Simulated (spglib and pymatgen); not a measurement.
Space group P4/nmm, origin choice 1 (No. 129); a = 3.700 Å, b = 3.700 Å, c = 8.255 Å, α = 90.00°, β = 90.00°, γ = 90.00°

```
atom  site  symmetry       x       y       z
----  ----  --------  ------  ------  ------
Ti      2c       4mm  0.5000  0.0000  0.2471
Ge      2a      -4m2  0.0000  0.0000  0.0000
Sb      2c       4mm  0.0000  0.5000  0.3835
```

Problem. Describe the stacking of atomic layers parallel to (101) and the surface mesh of an ideal cut.

Solution. Surface mesh 3.700 Å × 9.046 Å, angle 90.0°, area 33.47 Å². The stacking repeats (up to a lateral shift) every 3.376 Å. Layers (atoms within 0.1 Å grouped), per mesh:

```tsv
layer	height (Å)	atoms	gap to next (Å)
1	0.00	Sb	0.39
2	0.39	Ge	0.84
3	1.24	Ti2	0.84
4	2.08	Ge	0.39
5	2.47	Sb	0.90
```

The structure is the DFT-relaxed one (GGA, GGA+U or r2SCAN) of Materials Project entry mp-1076973. By spglib and pymatgen, symprec 0.01 Å.
